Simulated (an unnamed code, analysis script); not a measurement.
**Fixed-spin-moment curve of FeGe2**

Is FeGe2 magnetic, nearly magnetic or plainly paramagnetic? E(M) and M(B) tell.

Main program and level: unnamed code; PBE, PAW set soft_2.

## (1) Set-up

Symmetry: I4/mcm, No. 140, tetragonal system. The conventional cell has a = 5.919 Å, b = 5.919 Å, c = 4.903 Å, α = 90.00°, β = 90.00°, γ = 90.00°. Nearest to Fe lie 2 Fe at 2.45 Å and 8 Ge at 2.55 Å. Ge has 4 Fe at 2.55 Å and 1 Ge at 2.59 Å nearest. Farther neighbours are not listed.

The cell comes from the Materials Project, a database of computed structures, and the real compound, where it exists, may take another one.

The cell of this run holds 6 atoms, 2 of them with a starting moment; values «a cell» refer to the cell of the run in question.

## (2) The collinear state

First a free collinear run, to see which state the typed moments lead to.

Contents of input.yaml:

```yaml
crystal:
  lattice:
    - [-2.9595565636, 2.9595565636, 2.45140301]
    - [2.9595565636, -2.9595565636, 2.45140301]
    - [2.9595565636, 2.9595565636, -2.45140301]
  atoms:
    - { symbol: Fe, position: [0.75, 0.75, 0.0], spin: 2.8 }
    - { symbol: Fe, position: [0.25, 0.25, 0.0], spin: 2.8 }
    - { symbol: Ge, position: [0.15489261, 0.65489261, 0.80978522] }
    - { symbol: Ge, position: [0.34510739, 0.15489261, 0.5] }
    - { symbol: Ge, position: [0.65489261, 0.84510739, 0.5] }
    - { symbol: Ge, position: [0.84510739, 0.34510739, 0.19021478] }
magnetization:
  spin_polarized: true
kpoints:
  mp_grid: { grid: [10, 10, 10] }
hamiltonian:
  xc: pbe
scf:
  occupations: { method: fermi_dirac, width: 0.05 }
  max_iter: 120
  convergence: { dr2_threshold: 1.0e-08 }
output:
  write_density: true
  write_potential: true
  elf: true
  volumetric_format: npy
```

Command:

```sh
dft run input.yaml --threads 1 --pin off --max-ram 2560MiB --backend cpu --events-out ev --progress --plain --runs-dir out
```

Numbers of over 12 decimals in the logs are rounded to 6 here.

What it wrote:

```text
Engine: dft, aarch64-unknown-linux-gnu
Pseudopotentials: kind: paw
Pseudopotential: Fe, paw, valence charge 16, recommended cutoff 420 eV (normal), Fe.paw
Pseudopotential: Ge, paw, valence charge 14, recommended cutoff 420 eV (normal), Ge.paw
Functional definition: PBE
  parameter kappa = 0.804
  parameter beta = 0.066725
  exchange = pbe_x(kappa = kappa, mu = beta*pi^2/3)
  correlation = pbe_c(beta = beta)
Crystal: 6 atoms, lattice volume = 85.887 Å³
Basis set: ecut = 420 eV, 1657 PW (Γ)
Bands: 57, of which v1, the nominal top of the filled ones, is band 44 counted from 1 (43 counted from 0)
Symmetry: 16 space group operations
Space group: I4/mcm (ITA 140), of the structure as read, at distance tolerance 4.4e-5 Å
Magnetic group: BNS 140.541 (UNI 1201), of the structure as read, at distance tolerance 4.4e-5 Å
k-points: 102 of 1000
Non-local potential: Fe, projectors of the file, l = 0: 3, l = 1: 2, l = 2: 3, l = 3: 1
Non-local potential: Ge, projectors of the file, l = 0: 2, l = 1: 2, l = 2: 3, l = 3: 1
PAW form: soft (Blöchl's): semilocal exchange-correlation on the pseudo side does not see the compensation charge
PAW one-centre angular grid: Fe, 590 points (default); XC on 64 Gauss nodes
PAW one-centre angular grid: Ge, 590 points (default); XC on 64 Gauss nodes
Initial density: superposition of atomic densities (chi_scale 0.1, normalization cell)
Starting moments: Σ|m| = 5.6 μB on 2 of 6 sites
Initial wavefunctions: pseudopotential atomic-orbital guess
Functional: x = pbe(κ = 0.804, μ = 0.219515), c = pbe(β = 0.066725)
iter 1 solved again at ethr=1.99e-3 eV; its pass at ethr=3.10e-3 eV (dr2=1.75e0 eV) is discarded
SCF iter   1: F=—  HF=-26139.803225 eV  |F-HF|=—  |Δ(HF+E_count)|=         —  Δρ=7.41e-2 (↑7.41e-2 ↓5.12e-2)  dr2=1.76e0  dr2_m=2.71e0  M=2.908 μB ∫|m|=3.609 μB  β_m=0.30  ethr=1.99e-3  ⟨swp⟩=1.4  Hψ=50349  notcnv=0
Mixer restart at iter 1: flushing history
preconditioner: auto → Kerker (q_TF=auto, 2.739 Å⁻¹)  [metal: Δε(μ)=0.001 eV  Ē_g=19.327 eV  σ=0.050 eV  W_gap=0.01  n_scr=34 (ndim 8)  ℏωp=34.0 eV  f_vac=0.000  D(μ)=2.99/eV (n_scr^D=16)]
spin=Collinear: Kerker preconditioning applied to the charge; magnetization (m = ρ↑ − ρ↓) channel mixes plain (no charge-response kernel on spin).
SCF iter   2: F=—  HF=-26139.737704 eV  |F-HF|=—  |Δ(HF+E_count)|=   6.55e-2  Δρ=5.01e-2 (↑4.16e-2 ↓5.01e-2)  dr2=1.68e0  dr2_m=1.47e0  M=2.814 μB ∫|m|=3.515 μB  β_m=0.63  ethr=1.99e-3  ⟨swp⟩=2.0  Hψ=14270  notcnv=0  defer=1
SCF iter   3: F=—  HF=-26141.403028 eV  |F-HF|=—  |Δ(HF+E_count)|=    1.67e0  Δρ=2.69e-2 (↑2.52e-2 ↓2.69e-2)  dr2=9.97e-1  dr2_m=4.39e-1  M=2.488 μB ∫|m|=3.136 μB  β_m=0.81  ethr=1.90e-3  ⟨swp⟩=2.7  Hψ=17838  notcnv=0  defer=265
SCF iter   4: F=—  HF=-26141.212741 eV  |F-HF|=—  |Δ(HF+E_count)|=   1.90e-1  Δρ=1.00e-2 (↑1.00e-2 ↓4.25e-3)  dr2=2.88e-1  dr2_m=1.08e-2  M=2.276 μB ∫|m|=2.847 μB  β_m=0.77  ethr=1.13e-3  ⟨swp⟩=2.5  Hψ=17722  notcnv=0  defer=679
SCF iter   5: F=—  HF=-26141.206257 eV  |F-HF|=—  |Δ(HF+E_count)|=   6.48e-3  Δρ=1.15e-2 (↑4.29e-3 ↓1.15e-2)  dr2=1.61e-1  dr2_m=1.18e-2  M=2.361 μB ∫|m|=2.936 μB  β_m=0.89  ethr=3.27e-4  ⟨swp⟩=2.7  Hψ=20774  notcnv=0  defer=624
SCF iter   6: F=—  HF=-26141.259749 eV  |F-HF|=—  |Δ(HF+E_count)|=   5.35e-2  Δρ=5.81e-3 (↑2.68e-3 ↓5.81e-3)  dr2=4.57e-2  dr2_m=2.41e-3  M=2.403 μB ∫|m|=3.004 μB  β_m=0.90  ethr=1.83e-4  ⟨swp⟩=2.4  Hψ=21261  notcnv=0  defer=613
SCF iter   7: F=—  HF=-26141.268990 eV  |F-HF|=—  |Δ(HF+E_count)|=   9.24e-3  Δρ=2.45e-3 (↑1.79e-3 ↓2.45e-3)  dr2=1.68e-2  dr2_m=1.03e-4  M=2.439 μB ∫|m|=3.062 μB  β_m=0.90  ethr=5.20e-5  ⟨swp⟩=2.0  Hψ=22683  notcnv=0  defer=603
SCF iter   8: F=—  HF=-26141.266910 eV  |F-HF|=—  |Δ(HF+E_count)|=   2.08e-3  Δρ=7.65e-4 (↑7.19e-4 ↓7.65e-4)  dr2=2.16e-3  dr2_m=6.80e-7  M=2.442 μB ∫|m|=3.064 μB  β_m=0.95  ethr=1.91e-5  ⟨swp⟩=1.1  Hψ=12547  notcnv=0  defer=601
SCF iter   9: F=—  HF=-26141.266664 eV  |F-HF|=—  |Δ(HF+E_count)|=   2.46e-4  Δρ=3.35e-4 (↑2.93e-4 ↓3.35e-4)  dr2=4.00e-4  dr2_m=4.42e-7  M=2.443 μB ∫|m|=3.066 μB  β_m=0.98  ethr=2.45e-6  ⟨swp⟩=1.0  Hψ=11635  notcnv=0  defer=601
SCF iter  10: F=—  HF=-26141.266619 eV  |F-HF|=—  |Δ(HF+E_count)|=   4.52e-5  Δρ=4.66e-5 (↑4.12e-5 ↓4.66e-5)  dr2=7.00e-6  dr2_m=1.09e-8  M=2.444 μB ∫|m|=3.067 μB  β_m=0.94  ethr=4.54e-7  ⟨swp⟩=1.9  Hψ=12410  notcnv=0  defer=601
SCF iter  11: F=—  HF=-26141.266619 eV  |F-HF|=—  |Δ(HF+E_count)|=   6.11e-7  Δρ=1.24e-5 (↑4.20e-6 ↓1.24e-5)  dr2=3.18e-7  dr2_m=1.66e-8  M=2.444 μB ∫|m|=3.067 μB  β_m=0.95  ethr=7.95e-9  ⟨swp⟩=2.0  Hψ=13335  notcnv=0  defer=601
SCF iter  12: F=—  HF=-26141.266619 eV  |F-HF|=—  |Δ(HF+E_count)|=   9.59e-8  Δρ=1.05e-5 (↑7.19e-6 ↓1.05e-5)  dr2=3.05e-7  dr2_m=2.39e-9  M=2.444 μB ∫|m|=3.067 μB  β_m=0.69  ethr=3.61e-10  ⟨swp⟩=1.0  Hψ=11628  notcnv=0  defer=601
SCF iter  13: F=—  HF=-26141.266619 eV  |F-HF|=—  |Δ(HF+E_count)|=   1.91e-8  Δρ=2.61e-6 (↑1.57e-6 ↓2.61e-6)  dr2=1.82e-8  dr2_m=2.61e-10  M=2.444 μB ∫|m|=3.067 μB  β_m=0.85  ethr=3.46e-10  ⟨swp⟩=2.0  Hψ=12774  notcnv=0  defer=601
SCF iter  14: F=—  HF=-26141.266619 eV  |F-HF|=—  |Δ(HF+E_count)|=  9.50e-10  Δρ=5.06e-7 (↑4.25e-7 ↓5.06e-7)  dr2=9.86e-10  dr2_m=2.33e-12  M=2.444 μB ∫|m|=3.067 μB  β_m=0.91  ethr=2.07e-11  ⟨swp⟩=2.0  Hψ=14057  notcnv=0  defer=601
SCF iter  15: F=-26141.266619 eV  HF=-26141.266619 eV  |F-HF|=1.82e-9  |Δ(HF+E_count)|=  2.69e-10  Δρ=8.36e-7 (↑5.13e-7 ↓8.36e-7)  dr2=1.92e-9  dr2_m=2.25e-11  M=2.444 μB ∫|m|=3.067 μB  ethr=1.12e-12  ⟨swp⟩=6.4  Hψ=34001  notcnv=0
SCF 1 converged in 15 iterations: F = -26141.266619 eV  dr2 = 1.92e-9
  greatest PAW one-centre occupation: 1.001 electrons in one spin orbital (limit 2), on the Fe atom at site 1 (counted from 0), in its partial waves of l = 1
SCF converged after 15 iterations
Magnetization: 2.4440 μB (45.2220 up, 42.7780 down)
Absolute magnetization: 3.0694 μB (∫|ρ↑−ρ↓|, with the PAW one-centre terms)
Spin contamination: 0.1181 ħ² per cell (⟨S²⟩ above its minimum at these occupations)
Per-site moments (μB) at R_I (Å): [(1.350399, 1.011203741625), (1.350399, 1.011203741625), (-0.040590, 1.052939), (-0.040590, 1.052939), (-0.040590, 1.052939), (-0.040590, 1.052939)]
Free energy (F): -26141.266619 eV
Harris-Foulkes:  -26141.266619 eV  (|F-HF|=1.82e-9)
Internal energy: -26141.243071 eV  (E = F + TS)
E sigma→0 (E₀):  -26141.254845 eV
Entropy (-TS):   -0.023548 eV (-3.925 meV/atom)
Fermi energy:    15.155463 eV
--- Per-component energies (eV) ---
  E_band       = -771.535146
  E_kinetic    = 1156.683771
  E_local      = -12701.296993  (includes V_loc(G=0)·N_el)
  E_nonlocal   = 2106.293397
  E_hartree    = 5539.295790
  E_xc         = -542.165204
  E_vxc        = -567.756501  (∫ρ·V_xc dr)
  E_paw        = -10809.232077  (= ΣΔE_a)
  E_vpaw       = -1844.049464  (= ΣTr[D̂ρ^β])
  E_aug_tail   = 0.002564  (compensation charges beyond the density's cutoff)
  E_ewald      = -10890.824319
  E_smearing   = -0.023548  (= −TS)
  E_closure    = 0.000000  (closes the sum)
  Σ components = -26141.266619   (vs F -26141.266619, Δ=0.00e0)
--- Band table (eV; the first three rows and the last of 204) ---
  k-point 0 ↑: bands = [... 40 lower, 12.9018, 13.2518, 13.6520, 13.9052, 14.0256, 14.0256, 15.2567, 15.2567, ... 9 higher]
  k-point 1 ↑: bands = [... 40 lower, 12.9669, 13.1592, 13.6952, 14.0151, 14.0166, 14.3340, 15.2188, 15.6177, ... 9 higher]
  k-point 2 ↑: bands = [... 40 lower, 13.0355, 13.5325, 13.7010, 13.9944, 14.0186, 15.0860, 15.2903, 16.2973, ... 9 higher]
  k-point 101 ↓: bands = [... 40 lower, 14.6010, 15.2856, 15.7542, 15.7542, 16.3671, 16.4768, 17.8529, 17.8529, ... 9 higher]
```

Run time: 1.8 min. Hardware: 1 thread of Arm Neoverse V2, shared host; peak memory 0.89 GiB.

In the SCF lines HF is the Harris–Foulkes energy and dr2 the Hartree energy of the density residual, in eV; the loop may stop once dr2 is under the threshold and the program's other checks hold. Hψ counts applications of the Hamiltonian.

Spin moment in the atom's sphere by atom:

```csv
atom,spin moment in the atom's sphere (μB)
Fe1,1.35
Fe2,1.35
Ge3,-0.04
Ge4,-0.04
Ge5,-0.04
Ge6,-0.04
```

Tables count atoms from 1; parts of the log count from 0.

The run ends ferromagnetic, with a net moment of 2.44 μB a cell. Only this order was typed.

Spin density in the ab plane of the conventional cell at fractional z = 0.000, with atoms of Ge within 0.2 Å of it.

Ten even steps from '_' (-1.85 × 1e-2 e/Å³) to '@' (-0.17 × 1e-2 e/Å³), each cell a mean:
```
%%##--__--%%@@%%##%%%%##++++##%%
##**::__**%%@@@@%%@@@@@@**====**
==++----##%%%%%%##@@@@@@**::__..
==******##%%**--++##%%%%**++::..
**%%@@%%**--____==++++++##%%%%**
%%@@@@@@**--::--++++::..##%%%%@@
##%%@@%%**++**##%%**::__++@@@@@@
####%%**====##%%%%%%==::==##%%##
##@@@@**....**%%%%%%**++**%%%%##
%%@@%%%%::__==##**++==++%%@@@@%%
##@@%%%%++::==++--__..++%%@@@@%%
==++####******++::..--**##%%%%**
::__..++%%@@@@##++##%%%%**++++++
==::::++%%@@@@%%%%@@##%%--..==**
%%**++++##@@@@%%%%@@@@##..__++%%
%%%%++==++##%%####%%%%++::--**%%
```
Columns run along a (5.9 Å), rows up along b (5.9 Å), edges of the conventional cell, whose origin can differ from the input's. Atoms in or near the plane, at fractional coordinates: Ge at (0.65, 0.15), Ge at (0.15, 0.35), Ge at (0.85, 0.65), Ge at (0.35, 0.85).

Valence density in the ab plane of the conventional cell at fractional z = 0.000, with atoms of Ge within 0.2 Å of it. It is the smooth field of the valence electrons, not physical close to the nuclei.

Values in e/Å³, 16 rows by 16 columns, each cell a mean:
```
 0  0  0  0  1  2  2  1  0  0  0  0  0  0  0  0
 0  0  0  1  5 21 12  2  0  0  0  0  0  0  0  0
 0  0  0  1  8 36 21  2  0  0  0  0  0  0  0  0
 0  0  0  0  2  8  5  1  0  0  0  0  1  2  1  1
 0  0  0  0  0  1  1  0  0  0  0  1  4 19 11  1
 0  0  0  0  0  0  0  0  0  0  0  1  8 37 21  2
 0  0  0  0  0  0  0  0  0  0  0  1  2  9  5  1
 0  0  0  0  0  0  0  0  0  0  0  0  1  1  1  0
 0  1  2  1  1  0  0  0  0  0  0  0  0  0  0  0
 1  5 21 11  1  0  0  0  0  0  0  0  0  0  0  0
 1  9 37 19  2  0  0  0  0  0  0  0  0  0  0  0
 1  2  8  4  1  0  0  0  0  1  2  1  0  0  0  0
 0  1  1  1  0  0  0  0  1  5 20 11  1  0  0  0
 0  0  0  0  0  0  0  0  1  9 38 20  2  0  0  0
 0  0  0  0  0  0  0  0  1  3  9  5  1  0  0  0
 0  0  0  0  0  0  0  0  0  1  1  1  0  0  0  0
```
Columns run along a (5.9 Å), rows up along b (5.9 Å), edges of the conventional cell, whose origin can differ from the input's. Atoms in or near the plane, at fractional coordinates: Ge at (0.65, 0.15), Ge at (0.15, 0.35), Ge at (0.85, 0.65), Ge at (0.35, 0.85).

ELF in the ab plane of the conventional cell at fractional z = 0.000, with atoms of Ge within 0.2 Å of it. It is the smooth field of the valence electrons, not physical close to the nuclei.

Ten even steps from '0' (0.02) to '9' (0.67), each cell a mean:
```
4567534797545544
4576201465224565
6565100353124677
6444312553344446
5323456764552014
5412467655651003
7643455545763125
9855664444675568
8534675444554569
6201476456653236
5100465567653125
5312444565444334
7654422452014555
6765312551004665
4554335763125764
4456556997556654
```
Columns run along a (5.9 Å), rows up along b (5.9 Å), edges of the conventional cell, whose origin can differ from the input's. Atoms in or near the plane, at fractional coordinates: Ge at (0.65, 0.15), Ge at (0.15, 0.35), Ge at (0.85, 0.65), Ge at (0.35, 0.85).

## (3) Without spin

The state without spin is the zero of E(M).

input.yaml, the sections that differ from step 2:

```yaml
crystal:
  lattice:
    - [-2.9595565636, 2.9595565636, 2.45140301]
    - [2.9595565636, -2.9595565636, 2.45140301]
    - [2.9595565636, 2.9595565636, -2.45140301]
  atoms:
    - { symbol: Fe, position: [0.75, 0.75, 0.0] }
    - { symbol: Fe, position: [0.25, 0.25, 0.0] }
    - { symbol: Ge, position: [0.15489261, 0.65489261, 0.80978522] }
    - { symbol: Ge, position: [0.34510739, 0.15489261, 0.5] }
    - { symbol: Ge, position: [0.65489261, 0.84510739, 0.5] }
    - { symbol: Ge, position: [0.84510739, 0.34510739, 0.19021478] }
basis:
  ecutwfc: 420.0
# kpoints, hamiltonian, scf: as in step 2
# magnetization: removed
# output: removed
```

What it wrote:

```text
[...]
Crystal: 6 atoms, lattice volume = 85.887 Å³
Basis set: ecut = 420 eV, 1657 PW (Γ)
Bands: 50, of which v1, the nominal top of the filled ones, is band 44 counted from 1 (43 counted from 0)
Symmetry: 16 space group operations
[...]
k-points: 102 of 1000
[...]
SCF iter   1: F=—  HF=-26140.914081 eV  |F-HF|=—  |Δ(HF+E_count)|=         —  Δρ=6.64e-3  dr2=2.08e-2  ethr=1.77e-3  ⟨swp⟩=6.0  Hψ=17179  notcnv=0
[...]
SCF iter   8: F=-26140.913892 eV  HF=-26140.913892 eV  |F-HF|=1.07e-9  |Δ(HF+E_count)|=   2.82e-9  Δρ=1.78e-6  dr2=1.92e-9  ethr=1.14e-11  ⟨swp⟩=2.0  Hψ=10045  notcnv=0
SCF 1 converged in 8 iterations: F = -26140.913892 eV  dr2 = 1.92e-9
[...]
SCF converged after 8 iterations
Free energy (F): -26140.913892 eV
[...]
Internal energy: -26140.842953 eV  (E = F + TS)
E sigma→0 (E₀):  -26140.878422 eV
Entropy (-TS):   -0.070940 eV (-11.823 meV/atom)
Fermi energy:    15.019685 eV
[...]
```

The job ended after 22 s (1 thread; peak memory 0.55 GiB).

The free collinear run lies 353 meV below it.

## (4) Without spin, levels printed

input.yaml, as its differences from that of step 3:

```diff
@@ -22 +22,3 @@
   ecutwfc: 420.0
+output:
+  eigenvalues: true
```

What it wrote:

```text
[...]
Crystal: 6 atoms, lattice volume = 85.887 Å³
Basis set: ecut = 420 eV, 1657 PW (Γ)
Bands: 53, of which v1, the nominal top of the filled ones, is band 44 counted from 1 (43 counted from 0)
Symmetry: 16 space group operations
[...]
k-points: 102 of 1000
[...]
--- Band table (eV; the first three rows and the last of 102) ---
  k-point 0: bands = [... 40 lower, 13.1582, 13.3051, 14.2978, 14.3788, 15.0666, 15.0666, 15.8875, 15.8875, ... 5 higher]
  k-point 1: bands = [... 40 lower, 13.1156, 13.3173, 14.3114, 14.7544, 15.0553, 15.0713, 15.8243, 16.0802, ... 5 higher]
  k-point 2: bands = [... 40 lower, 13.3101, 13.6589, 14.3088, 15.0280, 15.0604, 15.5194, 15.8247, 16.5827, ... 5 higher]
  k-point 101: bands = [... 40 lower, 14.2399, 14.9676, 14.9676, 15.2030, 16.1610, 16.3593, 17.8124, 17.8124, ... 5 higher]
[key lines of the parts left out:]
SCF converged after 8 iterations
Free energy (F): -26140.913892 eV
Fermi energy:    15.019686 eV
```

It took 20 s on 1 thread; peak memory 0.56 GiB.

## (5) Total moment fixed at 0.353 μB

Two Fermi levels, one a spin, hold the total moment exactly, which reaches states that a free run would leave.

input.yaml, the sections that differ from step 4:

```yaml
crystal:
  lattice:
    - [-2.9595565636, 2.9595565636, 2.45140301]
    - [2.9595565636, -2.9595565636, 2.45140301]
    - [2.9595565636, 2.9595565636, -2.45140301]
  atoms:
    - { symbol: Fe, position: [0.75, 0.75, 0.0], spin: 0.1765 }
    - { symbol: Fe, position: [0.25, 0.25, 0.0], spin: 0.1765 }
    - { symbol: Ge, position: [0.15489261, 0.65489261, 0.80978522] }
    - { symbol: Ge, position: [0.34510739, 0.15489261, 0.5] }
    - { symbol: Ge, position: [0.65489261, 0.84510739, 0.5] }
    - { symbol: Ge, position: [0.84510739, 0.34510739, 0.19021478] }
magnetization:
  spin_polarized: true
  initial_magnetization: 0.353
  spin_locking: { lock_magnetization: hard }
# kpoints, hamiltonian, scf, basis: as in step 4
# output: removed
```

What it wrote:

```text
[...]
Crystal: 6 atoms, lattice volume = 85.887 Å³
Basis set: ecut = 420 eV, 1657 PW (Γ)
Bands: 54, of which v1, the nominal top of the filled ones, is band 44 counted from 1 (43 counted from 0)
Symmetry: 16 space group operations
[...]
k-points: 102 of 1000
[...]
Starting moments: Σ|m| = 0.353 μB on 2 of 6 sites
[...]
SCF iter  13: F=-26140.939658 eV  HF=-26140.939658 eV  |F-HF|=2.36e-10  |Δ(HF+E_count)|=  3.64e-12  Δρ=2.68e-7 (↑2.68e-7 ↓2.45e-7)  dr2=2.57e-10  dr2_m=1.30e-13  M=0.353 μB ∫|m|=0.783 μB  ethr=1.00e-12  ⟨swp⟩=1.0  Hψ=23912  notcnv=0
SCF 1 converged in 13 iterations: F = -26140.939658 eV  dr2 = 2.57e-10
[...]
Symmetry: 8 space group operations
k-points: 171 of 1000
[...]
Starting moments: Σ|m| = 0.353 μB on 2 of 6 sites; this step starts from the density that it was given
[...]
SCF iter   4: F=-26140.939658 eV  HF=-26140.939658 eV  |F-HF|=1.89e-10  |Δ(HF+E_count)|=   1.19e-9  Δρ=1.43e-7 (↑1.43e-7 ↓1.43e-7)  dr2=2.02e-10  dr2_m=5.76e-14  M=0.353 μB ∫|m|=0.783 μB  ethr=1.00e-12  ⟨swp⟩=1.0  Hψ=52913  notcnv=0
SCF 2 converged in 4 iterations: F = -26140.939658 eV  dr2 = 2.02e-10
[...]
SCF iter   4: F=-26140.939658 eV  HF=-26140.939658 eV  |F-HF|=1.93e-10  |Δ(HF+E_count)|=   1.20e-9  Δρ=1.44e-7 (↑1.44e-7 ↓1.44e-7)  dr2=2.02e-10  dr2_m=7.13e-14  M=0.353 μB ∫|m|=0.783 μB  ethr=1.00e-12  ⟨swp⟩=1.0  Hψ=52905  notcnv=0
SCF 3 converged in 4 iterations: F = -26140.939658 eV  dr2 = 2.02e-10
SCF converged after 13 iterations
Stability checked in part: among states of this total moment the steps that led to this state did not find it unstable. No probe was made; neither looks for a lower state of another moment (fixed_total_moment; see scf.lower_state_search)
Magnetization: 0.3530 μB (44.1765 up, 43.8235 down)
Absolute magnetization: 0.7824 μB (∫|ρ↑−ρ↓|, with the PAW one-centre terms)
[...]
Per-site moments (μB) at R_I (Å): [(0.278138, 1.011203741625), (0.278138, 1.011203741625), (-0.025190, 1.052939), (-0.025190, 1.052939), (-0.025190, 1.052939), (-0.025190, 1.052939)]
Free energy (F): -26140.939658 eV
[...]
Internal energy: -26140.878027 eV  (E = F + TS)
E sigma→0 (E₀):  -26140.908842 eV
Entropy (-TS):   -0.061631 eV (-10.272 meV/atom)
Fermi energy:    15.024913 (↑ 14.885292, ↓ 15.164534) eV
[...]
```

Wall time 3.3 min (1 thread); peak memory 1.4 GiB.

The energy is -25.8 meV from the state without spin, and the largest site carries 0.278 μB.

## (6) Total moment fixed at 0.706 μB

input.yaml, the sections that differ from step 5:

```yaml
crystal:
  lattice:
    - [-2.9595565636, 2.9595565636, 2.45140301]
    - [2.9595565636, -2.9595565636, 2.45140301]
    - [2.9595565636, 2.9595565636, -2.45140301]
  atoms:
    - { symbol: Fe, position: [0.75, 0.75, 0.0], spin: 0.353 }
    - { symbol: Fe, position: [0.25, 0.25, 0.0], spin: 0.353 }
    - { symbol: Ge, position: [0.15489261, 0.65489261, 0.80978522] }
    - { symbol: Ge, position: [0.34510739, 0.15489261, 0.5] }
    - { symbol: Ge, position: [0.65489261, 0.84510739, 0.5] }
    - { symbol: Ge, position: [0.84510739, 0.34510739, 0.19021478] }
magnetization:
  spin_polarized: true
  initial_magnetization: 0.706
  spin_locking: { lock_magnetization: hard }
# kpoints, hamiltonian, scf, basis: as in step 5
```

What it wrote:

```text
[...]
Crystal: 6 atoms, lattice volume = 85.887 Å³
Basis set: ecut = 420 eV, 1657 PW (Γ)
Bands: 54, of which v1, the nominal top of the filled ones, is band 44 counted from 1 (43 counted from 0)
Symmetry: 16 space group operations
[...]
k-points: 102 of 1000
[...]
Starting moments: Σ|m| = 0.706 μB on 2 of 6 sites
[...]
Per-site moments (μB) at R_I (Å): [(0.515999, 1.011203741625), (0.515999, 1.011203741625), (-0.041178, 1.052939), (-0.041178, 1.052939), (-0.041178, 1.052939), (-0.041178, 1.052939)]
Free energy (F): -26141.004157 eV
[...]
Internal energy: -26140.958412 eV  (E = F + TS)
E sigma→0 (E₀):  -26140.981284 eV
Entropy (-TS):   -0.045744 eV (-7.624 meV/atom)
Fermi energy:    15.041575 (↑ 14.829882, ↓ 15.253267) eV
[...]
[key lines of the parts left out:]
SCF converged after 13 iterations
Magnetization: 0.7060 μB (44.3530 up, 43.6470 down)
```

Wall time 75 s (1 thread); peak memory 0.83 GiB.

The energy is -90.3 meV from the state without spin, and the largest site carries 0.516 μB.

(Part 1 of 2 ends here.)

[Logs and program files are shortened in this print: banners, set-up blocks, solver, clock and traceback lines can be left out without a mark of their own.]

[Logs are printed without paths, hosts, clocks, repeated set-up lines and the standing remarks that a program may print on its own settings, such as how far it seeks lower states.]

[Hosts, paths, dates, database ids (printed as entryN), source tags and the programs' standing remarks are cut or masked in the printed files.]
